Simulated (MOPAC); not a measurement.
MOPAC input (PM7):

```
PM7 PRECISE GNORM=0.05 LET XYZ GEO-OK AUX(PRECISION=9) THREADS=1
C4H6

C     1.61867500 1    0.01151400 1   -0.05790500 1
C     0.15210900 1    0.08236000 1    0.04169700 1
C    -0.93394300 1    0.66228200 1    0.42136100 1
C    -1.12049600 1   -0.63363000 1   -0.32277600 1
H     1.98897300 1   -0.90367400 1    0.41198800 1
H     1.92841200 1   -0.02334400 1   -1.10592000 1
H     2.09549300 1    0.86826300 1    0.41995400 1
H    -1.43204400 1    1.47774200 1    0.91417100 1
H    -1.40800900 1   -1.53412600 1    0.22085200 1
H    -1.47089500 1   -0.62001200 1   -1.35530900 1
```

Output:

```
 *******************************************************************************
 **                                                                           **
 **                              MOPAC v23.2.5                                **
 **                                                                           **
 *******************************************************************************
 ** MOPAC's Digital Object Identifier: https://doi.org/10.5281/zenodo.6511958 **
 **                                                                           **
 ** Please cite the open-source release paper for use of this MOPAC version:  **
 ** J. E. Moussa and J. J. P. Stewart (2026)                                  **
 ** MOPAC: An open-source semiempirical molecular orbital program             **
 ** J. Open Source Softw., 11(119), 8025, https://doi.org/10.21105/joss.08025 **
 *******************************************************************************

                              PM7 CALCULATION RESULTS

 *******************************************************************************
 *  PM7        - The PM7 Hamiltonian to be used
 *  GEO-OK     - OVERRIDE INTERATOMIC DISTANCE AND OTHER SAFETY CHECKS
 *  LET        - OVERRIDE SOME SAFETY CHECKS
 *  PRECISE    - TIGHTER CRITERIA TO BE USED
 *  XYZ        - CARTESIAN COORDINATE SYSTEM TO BE USED
 *  GNORM      - EXIT WHEN GRADIENT NORM DROPS BELOW 0.050
 *  AUX        - OUTPUT AUXILIARY INFORMATION
 *******************************************************************************
PM7 PRECISE GNORM=0.05 LET XYZ GEO-OK AUX(PRECISION=9) THREADS=1
 C4H6

   ATOM   CHEMICAL          X               Y               Z
  NUMBER   SYMBOL      (ANGSTROMS)     (ANGSTROMS)     (ANGSTROMS)

     1       C          1.61867500  *   0.01151400  *  -0.05790500  *
     2       C          0.15210900  *   0.08236000  *   0.04169700  *
     3       C         -0.93394300  *   0.66228200  *   0.42136100  *
     4       C         -1.12049600  *  -0.63363000  *  -0.32277600  *
     5       H          1.98897300  *  -0.90367400  *   0.41198800  *
     6       H          1.92841200  *  -0.02334400  *  -1.10592000  *
     7       H          2.09549300  *   0.86826300  *   0.41995400  *
     8       H         -1.43204400  *   1.47774200  *   0.91417100  *
     9       H         -1.40800900  *  -1.53412600  *   0.22085200  *
    10       H         -1.47089500  *  -0.62001200  *  -1.35530900  *

          CARTESIAN COORDINATES

    NO.       ATOM           X           Y           Z

     1         C          1.6187      0.0115     -0.0579
     2         C          0.1521      0.0824      0.0417
     3         C         -0.9339      0.6623      0.4214
     4         C         -1.1205     -0.6336     -0.3228
     5         H          1.9890     -0.9037      0.4120
     6         H          1.9284     -0.0233     -1.1059
     7         H          2.0955      0.8683      0.4200
     8         H         -1.4320      1.4777      0.9142
     9         H         -1.4080     -1.5341      0.2209
    10         H         -1.4709     -0.6200     -1.3553

 General Reference for PM7:
 "Optimization of Parameters for Semiempirical Methods VI: More Modifications to the
 NDDO Approximations and Re-optimization of Parameters", J. J. P. Stewart, J. Mol. Mod., 1:32, 19 (2013)
 https://link.springer.com/article/10.1007/s00894-012-1667-x

           Empirical Formula: C4 H6  =    10 atoms

      MOLECULAR POINT GROUP   :   Cs

      RHF CALCULATION, NO. OF DOUBLY OCCUPIED LEVELS = 11

          Geometry optimization using EF

          DIAGONAL MATRIX USED AS START HESSIAN

 CYCLE:     1  GRAD.:   342.515 HEAT:  59.08367
 CYCLE:     2  GRAD.:   512.952 HEAT:  103.6321
 CYCLE:     3  GRAD.:   310.405 HEAT:  87.01457
 CYCLE:     4  GRAD.:   397.525 HEAT:  63.26432
 CYCLE:     5  GRAD.:   225.305 HEAT:  62.86679
 CYCLE:     6  GRAD.:   561.082 HEAT:  78.76965
 CYCLE:     7  GRAD.:   267.869 HEAT:  56.73991
 CYCLE:     8  GRAD.:   204.620 HEAT:  67.74407
 CYCLE:     9  GRAD.:   182.833 HEAT:  60.72784
 CYCLE:    10  GRAD.:   319.150 HEAT:  61.50621
 CYCLE:    11  GRAD.:    93.401 HEAT:  56.39928
 CYCLE:    12  GRAD.:   170.496 HEAT:  62.65713
 CYCLE:    13  GRAD.:    68.777 HEAT:  54.16717
 CYCLE:    14  GRAD.:   226.124 HEAT:  58.42429
 CYCLE:    15  GRAD.:    45.467 HEAT:  53.36569
 CYCLE:    16  GRAD.:    11.249 HEAT:  53.26913
 CYCLE:    17  GRAD.:     4.691 HEAT:  53.16877
 CYCLE:    18  GRAD.:     6.825 HEAT:  53.16832
 CYCLE:    19  GRAD.:     1.391 HEAT:  53.15915
 CYCLE:    20  GRAD.:     2.882 HEAT:  53.15740
 CYCLE:    21  GRAD.:     2.332 HEAT:  53.15548
 CYCLE:    22  GRAD.:     4.004 HEAT:  53.15329
 CYCLE:    23  GRAD.:     0.669 HEAT:  53.15181
 CYCLE:    24  GRAD.:     2.541 HEAT:  53.15332
 CYCLE:    25  GRAD.:     0.108 HEAT:  53.15162
 CYCLE:    26  GRAD.:     0.049 HEAT:  53.15161

     GRADIENT =  0.04939 IS LESS THAN CUTOFF =  0.05000

 -------------------------------------------------------------------------------
 PM7 PRECISE GNORM=0.05 LET XYZ GEO-OK AUX(PRECISION=9) THREADS=1
 C4H6

     GEOMETRY OPTIMISED USING EIGENVECTOR FOLLOWING (EF).
     SCF FIELD WAS ACHIEVED

                              PM7 CALCULATION
                                                       MOPAC v23.2.5 Linux

          FINAL HEAT OF FORMATION =         53.15161 KCAL/MOL =     222.38636 KJ/MOL

          COSMO AREA              =        103.72 SQUARE ANGSTROMS
          COSMO VOLUME            =         86.29 CUBIC ANGSTROMS

          GRADIENT NORM           =          0.04939          =       0.01562 PER ATOM
          IONIZATION POTENTIAL    =          9.591562 EV
          HOMO LUMO ENERGIES (EV) =         -9.592  0.827
          NO. OF FILLED LEVELS    =         11
          MOLECULAR WEIGHT        =         54.0914         POINT GROUP:  Cs

          MOLECULAR DIMENSIONS (Angstroms)

            Atom       Atom       Distance
            H    10    H     7     4.25625
            H     8    H     6     3.94200
            H     9    H     8     1.90517

          SCF CALCULATIONS        =         27

   ATOM   CHEMICAL          X               Y               Z
  NUMBER   SYMBOL      (ANGSTROMS)     (ANGSTROMS)     (ANGSTROMS)

     1       C          1.60719738  *   0.00074668  *  -0.06369331  *
     2       C          0.17093609  *   0.09017344  *   0.04550643  *
     3       C         -0.95245286  *   0.67583967  *   0.42995267  *
     4       C         -1.10422719  *  -0.61928602  *  -0.31511855  *
     5       H          1.99433638  *  -0.91835861  *   0.41213460  *
     6       H          1.93324659  *  -0.03033221  *  -1.11906194  *
     7       H          2.11758973  *   0.85532523  *   0.41156270  *
     8       H         -1.49334330  *   1.43361873  *   0.89103384  *
     9       H         -1.40305514  *  -1.52704575  *   0.19992798  *
    10       H         -1.46447895  *  -0.63448008  *  -1.33912316  *

                             CARTESIAN COORDINATES

   1    C        1.607197383     0.000746683    -0.063693315
   2    C        0.170936093     0.090173444     0.045506431
   3    C       -0.952452862     0.675839666     0.429952668
   4    C       -1.104227188    -0.619286025    -0.315118549
   5    H        1.994336384    -0.918358613     0.412134597
   6    H        1.933246586    -0.030332213    -1.119061944
   7    H        2.117589733     0.855325228     0.411562696
   8    H       -1.493343304     1.433618732     0.891033845
   9    H       -1.403055141    -1.527045747     0.199927976
  10    H       -1.464478952    -0.634480081    -1.339123162

           Empirical Formula: C4 H6  =    10 atoms

      MOLECULAR POINT GROUP   :   Cs

                  EIGENVALUES
 -30.38548 -25.91894 -20.71604 -18.42619 -15.58189 -15.56702 -14.82680 -13.90817
 -12.18707 -11.09924  -9.59156   0.82673   2.74863   4.22898   4.33395   5.26534
   5.32664   5.59720   5.93457   6.31725   6.53005   6.61676

              NET ATOMIC CHARGES AND DIPOLE CONTRIBUTIONS

  ATOM NO.   TYPE          CHARGE      No. of ELECS.   s-Pop       p-Pop
    1          C          -0.413058        4.4131     1.03647     3.37659
    2          C           0.005026        3.9950     1.05911     2.93587
    3          C          -0.216015        4.2160     1.08597     3.13004
    4          C          -0.358635        4.3586     1.04449     3.31414
    5          H           0.168221        0.8318     0.83178
    6          H           0.168223        0.8318     0.83178
    7          H           0.163762        0.8362     0.83624
    8          H           0.182988        0.8170     0.81701
    9          H           0.149743        0.8503     0.85026
   10          H           0.149746        0.8503     0.85025
 DIPOLE           X         Y         Z       TOTAL
 POINT-CHG.     1.170    -0.022    -0.060     1.172
 HYBRID        -0.067    -0.068    -0.037     0.102
 SUM            1.103    -0.090    -0.096     1.111

          ATOMIC ORBITAL ELECTRON POPULATIONS

     Atom    s        px        py        pz
    1  C   1.03647   1.01198   1.18347   1.18114
    2  C   1.05911   0.92354   1.02979   0.98253
    3  C   1.08597   1.06441   1.02061   1.04502
    4  C   1.04449   1.12023   1.05491   1.13901
    5  H   0.83178
    6  H   0.83178
    7  H   0.83624
    8  H   0.81701
    9  H   0.85026
   10  H   0.85025

 **********************
 *                    *
 * JOB ENDED NORMALLY *
 *                    *
 **********************

 == MOPAC DONE ==
```

The geometry given is a B3LYP-D3(BJ)/def2-TZVP minimum.
